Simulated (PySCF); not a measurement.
Gas-phase reaction: Si2C + 3 C3H8 → 2 (CH3)3Si + C4H6 (butadiene)

Method: PySCF energies plus ideal-gas RRHO corrections (1 bar). † marks an energy on the PBE0/def2-TZVP geometry and frequencies; other levels use their own. 6-31G* has spherical d functions here. Open shells (unrestricted): (CH3)3Si (multiplicity 2); the rest are closed-shell singlets. (CH3)3Si: computed as isolated molecules; such fragments, hydroxides, amides, oligomers or adducts are transient or little studied in the gas. Warning, point group unlike the PBE0 one: Si2C (HF/6-31G*).

M06-2X/def2-TZVP† gives ΔH°(298 K) = -89 kJ.

Question: What do LDA/def2-TZVP†, PBE0/def2-SVP†, HF/6-31G* give?

Answer: LDA/def2-TZVP†: -101 kJ; PBE0/def2-SVP†: -90 kJ; HF/6-31G*: -106 kJ. For scale, ΔH°(298 K) is -89 kJ at this level, -71 kJ at ωB97M-V/def2-TZVP†, and runs from -159 to 86 kJ over the 19 levels computed.
